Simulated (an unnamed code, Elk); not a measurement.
An Elk input for a self-consistent single point of Hf2Al3Au (P1, 6 atoms in the cell) (DFT, LDA (PW92), all-electron FP-LAPW, Elk's shipped species files, default APW+lo basis):

```
tasks
  0

swidth
  0.00367493

maxscl
  100

avec
    4.9022853385    2.8303357598    7.8594125263
   -4.9022853385    2.8303357598    7.8594125263
    0.0000000000   -5.6606715197    7.8594125263

atoms
  3
  'Hf.in'
  2
  0.3616750000  0.3773770000  0.3896520000    0.0 0.0 0.0
  0.6269560000  0.6030880000  0.6176270000    0.0 0.0 0.0
  'Al.in'
  3
  0.5028350000  0.0065450000  0.0002710000    0.0 0.0 0.0
  0.0135610000  0.5046590000  -0.0091180000    0.0 0.0 0.0
  -0.0053220000  0.0199240000  0.4879750000    0.0 0.0 0.0
  'Au.in'
  1
  0.0002950000  -0.0115920000  0.0135930000    0.0 0.0 0.0

ngridk
  4 4 4
```

### Question
Translate this input to the unnamed code.

### Answer
This is the input that was run; spellings and numerical settings could be chosen otherwise.

Input for the unnamed code:
```yaml
crystal:
  lattice:
    - [2.594178, 1.497749, 4.159022]
    - [-2.594178, 1.497749, 4.159022]
    - [0.000000, -2.995498, 4.159022]
  atoms:
    - { symbol: Hf, position: [0.361675, 0.377377, 0.389652] }
    - { symbol: Hf, position: [0.626956, 0.603088, 0.617627] }
    - { symbol: Al, position: [0.502835, 0.006545, 0.000271] }
    - { symbol: Al, position: [0.013561, 0.504659, -0.009118] }
    - { symbol: Al, position: [-0.005322, 0.019924, 0.487975] }
    - { symbol: Au, position: [0.000295, -0.011592, 0.013593] }
kpoints:
  mp_grid: { grid: [4, 4, 4] }
hamiltonian:
  xc: lda
  pseudopotentials: { paw: { folder: ./paw }, kind: paw }
scf:
  occupations: { method: fermi_dirac, width: 0.0073 Ry }
output:
  forces: true
  eigenvalues: true
  stress: true
```

Basis, cutoffs, solver keys and any potentials are the target program's own. This input uses DFT, LDA (PW92), plane waves, PAW files made with PBE. LDA parametrisations can differ slightly between programs. The width in Ry is rounded to four decimals.

The starting cell comes from a database of computed structures (which also holds hypothetical and non-ambient phases and stackings), without a prior relaxation at this level. Its atoms were displaced at random from the sites of space group no. 166. For this run, on top of that: lattice scaled by 0.98.
